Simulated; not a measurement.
Input for the program: R-CCSD(T)/cc-pVTZ on C2H6GeO (SMILES C=[CH][GeH2][OH]), a point of a torsion scan. The run froze 17 orbitals, filled d shells among them.

Input for the program:
```yaml
crystal:
  periodic: [false, false, false]
  atoms:
    - {symbol: C, position_ang: [1.79986614, -0.12787172, 0.11818993]}
    - {symbol: C, position_ang: [0.67987454, 0.17647266, -0.51509650]}
    - {symbol: Ge, position_ang: [-1.05089939, 0.38047865, 0.37699834]}
    - {symbol: O, position_ang: [-2.12681245, -0.89695343, -0.14201940]}
    - {symbol: H, position_ang: [1.82026297, -0.25857532, 1.18918242]}
    - {symbol: H, position_ang: [2.74194689, -0.25690736, -0.39408269]}
    - {symbol: H, position_ang: [0.69932024, 0.29945264, -1.59199997]}
    - {symbol: H, position_ang: [-1.72649899, 1.69951993, 0.06410170]}
    - {symbol: H, position_ang: [-0.95932737, 0.15134660, 1.85567018]}
    - {symbol: H, position_ang: [-2.67345267, -0.74527233, -0.90888771]}
basis:
  gaussian:
    orbitals: cc-pVTZ
magnetization: {spin_polarized: false}
correlation: {method: ccsd_t, electrons: outside_noble_gas}
scf: {lower_state_search: off}
```

**Question.** What total energy does the run end on?

**Answer.** -2230.3033 hartree (reference determinant -2229.5512, T1 diagnostic 0.011).

**Question.** How many basis functions does it have, and what does it roughly cost on one machine?

**Answer.** 217 functions; roughly 2.2 core-minutes.
